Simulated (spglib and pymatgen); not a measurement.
ScCoC$_{2}$: tetragonal, a = 3.3428 Å, b = 3.3428 Å, c = 7.1815 Å, α = 90.00°, β = 90.00°, γ = 90.00°.

Task: Give the spacings of the planes (-2 1 1) and (-1 2 2) and the angle between them.

Result: d(-2 1 1) = 1.464 Å, d(-1 2 2) = 1.380 Å, angle between normals 36.7°; both lie in the zone [0 1 -1].

Task: Compute d for (1 1 -1) and (023) and their interplanar angle.

Result: d(1 1 -1) = 2.245 Å, d(023) = 1.370 Å, angle between normals 68.2°; both lie in the zone [5 -3 2].

Task: Give the spacings of the planes (1 1 -1) and (032) and the angle between them.

Result: d(1 1 -1) = 2.245 Å, d(032) = 1.064 Å, angle between normals 56.7°; both lie in the zone [5 -2 3].

The structure is the DFT-relaxed one (GGA, GGA+U or r2SCAN) of Materials Project entry mp-615314. Worked out with spglib and pymatgen to 0.01 Å.
